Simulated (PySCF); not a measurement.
Gas-phase reaction: 2 SiF2(OH)2 + 4 SiHF ⇌ Si2O2 + 2 SiF4 + 2 H3SiOH

Energies from PySCF, thermal terms from the rigid-rotor harmonic-oscillator model, ideal gas at 1 bar. † marks an energy on the PBE0/def2-TZVP geometry and frequencies; other levels use their own. CCSD(T) freezes the core. 6-31G* has spherical d functions here. All species are closed-shell singlets. No R ln 2 is added for the mirror-image form of SiF2(OH)2. SiF2(OH)2, SiHF, Si2O2, H3SiOH: computed as isolated molecules; such fragments, hydroxides, amides, oligomers or adducts are transient or little studied in the gas. CCSD(T) isn't extrapolated to the basis-set limit; its ΔH°(298 K) is -569.1 kJ in def2-SVP and -619.3 kJ in def2-TZVPP. The harmonic model lacks anharmonicity and excited electronic states, which grow with temperature; levels with a mode under 35 cm⁻¹ are left out. Internal rotation in SiF2(OH)2, H3SiOH is treated as a harmonic vibration of one conformer, which makes the entropy rough.

```json
[
 {"level": "CCSD(T)/def2-SVP†", "ΔE electronic, kJ": "-579", "ΔH°(298 K), kJ": "-569", "ΔS°(298 K), J/K": "-253", "ΔG°(800 K), kJ": "-364"},
 {"level": "CCSD(T)/def2-TZVPP†", "ΔE electronic, kJ": "-629", "ΔH°(298 K), kJ": "-619", "ΔS°(298 K), J/K": "-253", "ΔG°(800 K), kJ": "-414"},
 {"level": "HF/6-31G*", "ΔE electronic, kJ": "-627", "ΔH°(298 K), kJ": "-615", "ΔS°(298 K), J/K": "-265", "ΔG°(800 K), kJ": "-399"},
 {"level": "PBE0/def2-TZVP", "ΔE electronic, kJ": "-636", "ΔH°(298 K), kJ": "-626", "ΔS°(298 K), J/K": "-253", "ΔG°(800 K), kJ": "-421"},
 {"level": "LDA/def2-TZVP†", "ΔE electronic, kJ": "-656", "ΔH°(298 K), kJ": "-647", "ΔS°(298 K), J/K": "-253", "ΔG°(800 K), kJ": "-442"},
 {"level": "ωB97M-V/def2-TZVP†", "ΔE electronic, kJ": "-619", "ΔH°(298 K), kJ": "-610", "ΔS°(298 K), J/K": "-253", "ΔG°(800 K), kJ": "-404"}
]
```
ΔH° is lowest at LDA/def2-TZVP† and highest at CCSD(T)/def2-SVP†. No reference value is set beside these.
